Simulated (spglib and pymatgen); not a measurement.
La(As3Os)4: one structure

Space group Im-3 (No. 204); a = b = c = 8.575 Å, α = β = γ = 90.00°

| atom | site | symmetry | x | y | z |
|---|---|---|---|---|---|
| La | 2a | m-3. | 0.0000 | 0.0000 | 0.0000 |
| As | 24g | m.. | 0.0000 | 0.3491 | 0.1496 |
| Os | 8c | .-3. | 0.2500 | 0.2500 | 0.2500 |

Problem. Which lines does a powder of this crystal give with Cu Kα radiation (λ = 1.54184 Å)?

Solution. Simulated powder pattern, Cu Kα, λ = 1.54184 Å (kinematic, ideal powder, no thermal factors, no anomalous dispersion; the 30 strongest lines at most, above 1 %, up to 2θ = 90°):

```tsv
2θ (°)	d (Å)	I/Imax (%)	hkl
20.72	4.288	56	(200)
29.46	3.032	100	(220)
33.03	2.712	91	(301)+(310)
36.29	2.475	21	(222)
39.31	2.292	41	(312)+(321)
42.15	2.144	18	(400)
44.84	2.021	1.4	(330)+(411)
47.41	1.917	84	(420)+(402)
49.88	1.828	1.8	(332)
52.26	1.750	91	(422)
54.57	1.682	36	(431)+(501)
59.00	1.566	2.1	(512)+(521)
61.14	1.516	9.0	(440)
63.23	1.471	5.7	(530)+(433)
65.29	1.429	3.6	(442)+(600)
67.31	1.391	2.0	(523)+(532)
69.30	1.356	32	(602)+(620)
71.27	1.323	2.3	(514)
73.22	1.293	17	(622)
75.14	1.264	13	(613)+(631)
77.05	1.238	19	(444)
78.94	1.213	3.8	(543)+(701)
80.83	1.189	16	(640)+(604)
84.56	1.146	20	(624)+(642)
86.42	1.126	9.3	(730)+(703)
```

The structure is the DFT-relaxed one (GGA, GGA+U or r2SCAN) of Materials Project entry mp-1105556. (spglib and pymatgen; tolerance 0.01 Å.)
